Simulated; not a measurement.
Quick settings and what they miss: Ta3Au (P1, 8 atoms in the cell)

Self-consistent single point.

```
CELL_PARAMETERS angstrom
      5.21499     0.00000     0.00000
      0.00000     5.21499     0.00000
      0.00000     0.00000     5.21499
ATOMIC_POSITIONS crystal
  Ta 0.49747 0.24942 0.00231
  Ta 0.49790 0.74594 0.00003
  Ta 0.25238 0.00822 0.50179
  Ta 0.74912 0.99865 0.50811
  Ta 0.00192 0.50105 0.24827
  Ta 0.00151 0.49820 0.74684
  Au 0.99935 0.00015 0.99830
  Au 0.50035 0.49837 0.49436
```

Computed with LDA (PW92), default PAW files made with PBE (plane waves).

Base settings: basis.ecutwfc = 420 eV; kpoints.mp_grid.grid = 4 4 4; hamiltonian.xc = lda; hamiltonian.pseudopotentials = {kind: paw} (the program's default PAW files); scf.occupations.method = cold; scf.occupations.width = 0.05 eV.

Tight run (finer mesh or higher cutoff; not a proven limit): basis.ecutwfc: 420 eV → 590 eV; kpoints.mp_grid.grid: 4 4 4 → 6 6 6; scf.convergence.dr2_threshold: default (1e-07 eV) → 1e-09 eV. It gave Fermi level (on the code's own zero) 19.43 eV; pressure -9.27 GPa; largest force (vector length) 0.387 eV/Å.

Quick runs, as changes from the base:
- A: the base itself
- B: basis.ecutwfc: 420 eV → 250 eV; kpoints.mp_grid.grid: 4 4 4 → 1 1 1
- C: basis.ecutwfc: 420 eV → 210 eV; kpoints.mp_grid.shift: default → 0.5 0.5 0.5
- D: basis.ecutwfc: 420 eV → 210 eV; kpoints.mp_grid.grid: 4 4 4 → 2 2 2
- E: basis.ecutwfc: 420 eV → 250 eV; kpoints.mp_grid.grid: 4 4 4 → 3 3 3; kpoints.mp_grid.shift: default → 0.5 0.5 0.5

Energies are extrapolated to zero smearing width, which holds to low order in the width alone.

The count of work is k-points × plane waves × bands × iterations; it is no time. 

Pressures in the table are the program's without its Pulay estimate, at a fixed set of plane waves; the tight run's value above holds the estimate.

The starting cell comes from a database of computed structures (which also holds hypothetical and non-ambient phases and stackings), without a prior relaxation at this level. Its atoms were displaced at random from the sites of space group no. 223. Spin polarisation is off. In the base run, with a pressure of about -10 GPa the cell is away from its equilibrium volume at this level.

| run | energy less tight (meV/atom) | pressure less tight (GPa) | largest miss in a force vector (eV/Å) | count of work / tight |
|---|---|---|---|---|
| A | -5.4 | -0.63 | 0.075 | 0.14 |
| B | -886.4 | -38.11 | 0.855 | 0.0032 |
| C | 2334.9 | -112.73 | 0.064 | 0.051 |
| D | 2440.3 | -115.76 | 0.396 | 0.013 |
| E | 409.4 | -27.33 | 0.125 | 0.031 |

Among the runs at the tight run's level, the energy misses run from 5.4 to 2440.3 meV/atom.

Left out of this page: 1 run of the series outside the window shown, repeating another row's setting, or not comparable.

Keys are those of the program.
